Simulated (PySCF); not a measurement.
F3Si, SMILES F[Si](F)F (connectivity only; charge and spin as stated), charge +1, multiplicity 1.

The structure is a stationary point at PBE-D3(BJ)/def2-TZVP. The multiplicity is an assumed one; other spin states were not compared. The isomer is the one that the SMILES or the coordinates give; other isomers of the formula were not compared.

These are PBE-D3(BJ)/def2-TZVP (PySCF) values and carry that method's errors.

Frequencies are harmonic and unscaled.

Modes within 1.5 cm⁻¹ of each other (mostly degenerate sets) share a row, with their intensities summed.

### Question
Estimate the vibrational spectrum. (Estimate from the structure and the level; the computed values follow.)

### Answer

| mode | ν (cm⁻¹) | IR (km/mol) | moving atoms (share of kinetic energy) |
|---|---|---|---|
| 1–2 | 295 | 65.1 | F 85 %, Si 15 % |
| 3 | 331 | 110.7 | Si 67 %, F 33 % |
| 4 | 817 | 0.0 | F 100 % |
| 5–6 | 1145 | 331.4 | Si 52 %, F 48 % |
